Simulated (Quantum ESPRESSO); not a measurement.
```
InNaRb2Br6
1.0
    0.00000     5.62397     5.62397
    5.62397     0.00000     5.62397
    5.62397     5.62397     0.00000
Rb Na In Br
2 1 1 6
Direct
  0.75000   0.75000   0.75000
  0.25000   0.25000   0.25000
  0.50000   0.50000   0.50000
  0.00000   0.00000   0.00000
  0.75938   0.24062   0.24062
  0.24062   0.75938   0.75938
  0.24062   0.75938   0.24062
  0.75938   0.24062   0.75938
  0.24062   0.24062   0.75938
  0.75938   0.75938   0.24062
```
Geometry: a computed entry of the Materials Project; it was not checked against measured cells. It is Rb2NaInBr6 in Fm-3m; whether this form has been observed was not checked. Stability against distortions was not tested.

A lattice sum over point charges, one formal value an element (Rb +1, Na +1, In +3, Br -1), with no Sternheimer factor, costs far less than a self-consistent run. Taken along the main axis of each site's self-consistent tensor, it gives:

```csv
site,"V along that axis, point charges (a.u.)"
"Br (atoms 5, 6, 7, 8, 9, 10)",0.039
```

Problem. How do the values of PBE PAW (JTH datasets; density from pw.x of a modified build of Quantum ESPRESSO, gradients reconstructed from it by a script) compare?

Solution. 
| site | Vzz, PAW (a.u.) | PAW over point charges |
|---|---|---|
| Br | 2.764 | 71 |
  Cores are frozen. Against all-electron runs on small test molecules, this scheme's |Vzz| missed by −5 % on Br.
